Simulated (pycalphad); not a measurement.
All values are pycalphad results on the COST 507 light-alloy database (1999) (1 atm), not direct measurements. The database dates from 1999; later assessments differ in places, in temperatures and in the compounds included. Phase fractions are per mole of atoms.

Q: Give the equilibrium state of Al-56.79Sn (wt.%) at 800 K.

A: fcc, fraction 0.658, with 0.68 Sn wt.%; liquid, fraction 0.342, with 89.9 Sn wt.%.

Q: Give the equilibrium state of Al-56.79Sn (wt.%) at 475 K.

A: 
```
T = 475.00 K, P = 101325 Pa, N = 1 mol of atoms
G = -17092 J/mol, H = 4686 J/mol, S = 45.85 J/(mol K)  (SER reference)
chemical potentials (J/mol): Al -14557, Sn -25578
phase             fraction      x(Al)      x(Sn)
FCC_A1              0.7684     1.0000   1.95e-05
BCT_A5              0.2316     0.0071     0.9929
```

FCC_A1 is fcc; BCT_A5 is bct (Sn).
